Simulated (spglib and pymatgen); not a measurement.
Space group Fm-3m (No. 225); a = b = c = 8.5316 Å, α = β = γ = 90.00°

```
atom  site  symmetry       x       y       z
----  ----  --------  ------  ------  ------
Ba      8c      -43m  0.2500  0.2500  0.2500
Dy      4b      m-3m  0.5000  0.5000  0.5000
Ta      4a      m-3m  0.0000  0.0000  0.0000
O      24e      4m.m  0.0000  0.0000  0.2359
```

Task: Treat the ions as point charges Ba +2, Dy +3, Ta +5, O -2: what are the Madelung potentials and the lattice sum per formula unit?

Result: Ewald energy -347.70 eV per Ba2DyTaO6 (-33548 kJ/mol). Potentials: Ba (8c) -18.15 V, Dy (4b) -32.61 V, Ta (4a) -51.51 V, O (24e) 22.29 V (zero of potential: the cell average). This is the point-charge term alone, without repulsion, polarisation or covalency.

Coordinates from mp-1206435 of the Materials Project (computed, not measured). Worked out with spglib and pymatgen to 0.01 Å.
